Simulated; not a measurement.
The cell below is in an arbitrary setting: basis, origin, orientation and order of atoms are not standard.

```cif
data_RuSi
_chemical_formula_sum 'Ru1 Si1'
_space_group_name_H-M_alt 'P 1'
_space_group_IT_number 1
_cell_length_a 8.41047
_cell_length_b 5.94710
_cell_length_c 5.94710
_cell_angle_alpha 146.443
_cell_angle_beta 19.471
_cell_angle_gamma 160.529
loop_
_space_group_symop_operation_xyz
  'x, y, z'
loop_
_atom_site_label
_atom_site_type_symbol
_atom_site_fract_x
_atom_site_fract_y
_atom_site_fract_z
_atom_site_occupancy
Ru1 Ru 0.87187 0.78252 0.67150 1
Si1 Si 0.37187 0.78252 0.67150 1
```

What is the symmetry of this crystal? Give space group, standard cell and sites.

Cubic, point group m-3m, Pearson symbol cF8, rock salt structure; the primitive cell holds 2 atoms. Sites, in one of the equivalent choices of origin:

Space group Fm-3m (No. 225); a = 4.856 Å, b = 4.856 Å, c = 4.856 Å, α = 90.00°, β = 90.00°, γ = 90.00°

```csv
atom,site,symmetry,x,y,z
Si,4a,m-3m,0.0000,0.0000,0.0000
Ru,4b,m-3m,0.5000,0.5000,0.5000
```

Relaxed structure: r2SCAN, not spin-polarised, no dispersion term. The cell is a decorated prototype, which may or may not be a known phase. (spglib and pymatgen; tolerance 0.01 Å.)
